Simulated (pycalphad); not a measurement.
An equivalent pycalphad script:

```python
from pycalphad import Database, equilibrium, calculate, variables as v
import numpy as np
db = Database('COST507.tdb')
comps = ['MG', 'MN', 'VA']
phases = ['BCC_A2', 'CBCC_A12', 'CUB_A13', 'FCC_A1', 'HCP_A3', 'LIQUID']
eq = equilibrium(db, comps, phases, {v.X('MN'): 0.01, v.T: np.arange(1650, 349, -25), v.P: 101325, v.N: 1}, output=['HM', 'SM'])
```

Computed with pycalphad from the COST 507 light-alloy database (1999), at 1 atm. No gas phase is included, though pure Mg would boil below 1377 °C. The database dates from 1999; later assessments differ in places, in temperatures and in the compounds included. Phase fractions are per mole of atoms. Diffusion is slow at the low end, where real alloys seldom reach equilibrium.

Results at three of the temperatures:

```
T = 1275.00 K, P = 101325 Pa, N = 1 mol of atoms
G = -69418 J/mol, H = 38629 J/mol, S = 84.74 J/(mol K)  (SER reference)
chemical potentials (J/mol): Mg -69303, Mn -80762
phase             fraction      x(Mg)      x(Mn)
LIQUID              1.0000     0.9900     0.0100
```

```
T = 1075.00 K, P = 101325 Pa, N = 1 mol of atoms
G = -53039 J/mol, H = 31753 J/mol, S = 78.88 J/(mol K)  (SER reference)
chemical potentials (J/mol): Mg -52992, Mn -57710
phase             fraction      x(Mg)      x(Mn)
LIQUID              1.0000     0.9900     0.0100
```

```
T = 1000.00 K, P = 101325 Pa, N = 1 mol of atoms
G = -47215 J/mol, H = 29177 J/mol, S = 76.39 J/(mol K)  (SER reference)
chemical potentials (J/mol): Mg -47193, Mn -49437
phase             fraction      x(Mg)      x(Mn)
LIQUID              1.0000     0.9900     0.0100
```

Changes of the phase set, refined by bisection:

```csv
T (°C),phases above,phases below
673.7,liquid,α-Mn + liquid
650.6,α-Mn + liquid,α-Mn + hcp
```
